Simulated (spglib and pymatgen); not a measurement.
An unreduced description of a crystal follows.

```cif
data_Rh6Sm9
_chemical_formula_sum 'Rh6 Sm9'
_space_group_name_H-M_alt 'P 1'
_space_group_IT_number 1
_cell_length_a 11.51611
_cell_length_b 7.49872
_cell_length_c 7.49872
_cell_angle_alpha 71.292
_cell_angle_beta 76.500
_cell_angle_gamma 130.628
loop_
_space_group_symop_operation_xyz
  'x, y, z'
loop_
_atom_site_label
_atom_site_type_symbol
_atom_site_fract_x
_atom_site_fract_y
_atom_site_fract_z
_atom_site_occupancy
Rh1 Rh 0.11822 0.32653 0.43236 1
Rh2 Rh 0.90747 0.48075 0.06739 1
Rh3 Rh 0.66209 0.11578 0.76890 1
Rh4 Rh 0.02706 0.05647 0.19318 1
Rh5 Rh 0.23781 0.90225 0.55815 1
Rh6 Rh 0.48319 0.26722 0.85664 1
Sm1 Sm 0.27518 0.69150 0.90770 1
Sm2 Sm 0.87010 0.69150 0.71785 1
Sm3 Sm 0.40540 0.41533 0.14015 1
Sm4 Sm 0.91250 0.19860 0.86398 1
Sm5 Sm 0.46371 0.92243 0.25446 1
Sm6 Sm 0.23278 0.18440 0.76156 1
Sm7 Sm 0.68157 0.46057 0.37108 1
Sm8 Sm 0.73988 0.96767 0.48539 1
Sm9 Sm 0.07264 0.69150 0.31277 1
```

What is the symmetry of this crystal? Give space group, standard cell and sites.

Trigonal, point group -3, Pearson symbol hR15; the primitive cell holds 15 atoms. Sites, in one of the equivalent choices of origin:

Space group R-3, hexagonal axes (No. 148); a = b = 8.740 Å, c = 16.641 Å, α = β = 90.00°, γ = 120.00°

| atom | site | symmetry | x | y | z |
|---|---|---|---|---|---|
| Sm | 18f | 1 | 0.2460 | 0.2611 | 0.0938 |
| Sm | 6c | 3. | 0.0000 | 0.0000 | 0.2975 |
| Sm | 3b | -3. | 0.0000 | 0.0000 | 0.5000 |
| Rh | 18f | 1 | 0.0198 | 0.4045 | 0.0697 |

The structure is the DFT-relaxed one (GGA, GGA+U or r2SCAN) of Materials Project entry mp-17391. Analysis: spglib and pymatgen, 0.01 Å.
